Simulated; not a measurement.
What each level gives and costs: RbLuO₂ (P1, 4 atoms in the cell)

```yaml
crystal:
  lattice:
    - [1.68849, 0.97485, 6.47431]
    - [-1.68849, 0.97485, 6.47431]
    - [0.00000, -1.94969, 6.47431]
  atoms:
    - { symbol: Rb, position: [0.99804, 0.99954, 0.99783] }
    - { symbol: Lu, position: [0.50626, 0.50623, 0.49253] }
    - { symbol: O, position: [0.76928, 0.77566, 0.78419] }
    - { symbol: O, position: [0.22642, 0.21857, 0.22545] }
```

Program: an electronic-structure code, default PAW files made with PBE; each row names its functional.

Base settings: basis.ecutwfc = 420 eV; kpoints.mp_grid.grid = 4 4 4; hamiltonian.xc = hse06; hamiltonian.pseudopotentials = {kind: paw} (the program's default PAW files); scf.occupations.method = fermi_dirac; scf.occupations.width = 0.01 eV.

Differences are taken from HSE06, a reference of convenience: it is no measurement, and no ranking of the functionals follows.

Core times come from one kind of shared machine and are given to one figure; runs under 30 s give none.

The starting cell comes from a database of computed structures (which also holds hypothetical and non-ambient phases and stackings), without a prior relaxation at this level. Its atoms were displaced at random from the sites of space group no. 166. Spin-orbit coupling is off. In the base run, with a pressure of about 4 GPa the cell is away from its equilibrium volume at this level. The program's pressure includes its estimate of the finite-basis (Pulay) stress.

| level | gap on the mesh less reference (eV) | pressure less reference (GPa) | largest difference in the force on any atom (eV/Å) | core time / reference (rough) |
|---|---|---|---|---|
| PBEsol | -1.786 | -2.83 | 0.109 | – |
| PBE0 | 0.745 | -0.04 | 0.008 | 0.8 |
| HSE06 | 0.000 | 0.00 | 0.000 | 1 |

PBEsol ran in under 30 s, against roughly 200 s for HSE06.

Keys are those of the program.
